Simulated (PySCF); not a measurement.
Gas-phase reaction: H₂ + 2 Cl = 2 HCl

Computed with PySCF and rigid-rotor harmonic-oscillator thermochemistry at 1 bar. 'Table' is the NASA 1993 thermochemical table (part measured, part estimated). † marks an energy on the PBE0/def2-TZVP geometry and frequencies; other levels use their own. MP2 and CCSD(T) freeze the core. 6-31G* has spherical d functions here. Open shells (unrestricted): Cl (multiplicity 2, electronic degeneracy 6); the rest are closed-shell singlets. Spin-orbit splitting is ignored; it lowers the true energy and changes the entropy of Cl. B3LYP is the form with VWN-RPA correlation. MP2 isn't extrapolated to the basis-set limit; its ΔH°(298 K) is -400.6 kJ in def2-SVP and -440.8 kJ in def2-TZVPP. CCSD(T) isn't extrapolated to the basis-set limit; its ΔH°(298 K) is -385.2 kJ in def2-SVP and -416.6 kJ in def2-TZVPP. The harmonic model lacks anharmonicity and excited electronic states, which grow with temperature; levels with a mode under 35 cm⁻¹ are left out.

```tsv
level	ΔH°(298 K), kJ	minus table	ΔG°(1200 K), kJ
table	-427.2	-	-310.9
B3LYP/6-31G*	-372.0	55.2	-251.3
B3LYP/def2-TZVP†	-405.3	21.9	-284.2
BLYP/def2-TZVP†	-403.3	23.9	-282.2
CCSD(T)/def2-TZVPP†	-416.6	10.6	-295.5
M06-2X/def2-TZVP†	-421.1	6.1	-300.0
MP2/def2-TZVPP†	-440.8	-13.6	-319.7
PBE/def2-SVP	-434.9	-7.7	-313.8
PBE0/def2-QZVP†	-435.7	-8.5	-314.6
PBE0/def2-SVP†	-423.5	3.7	-302.4
```
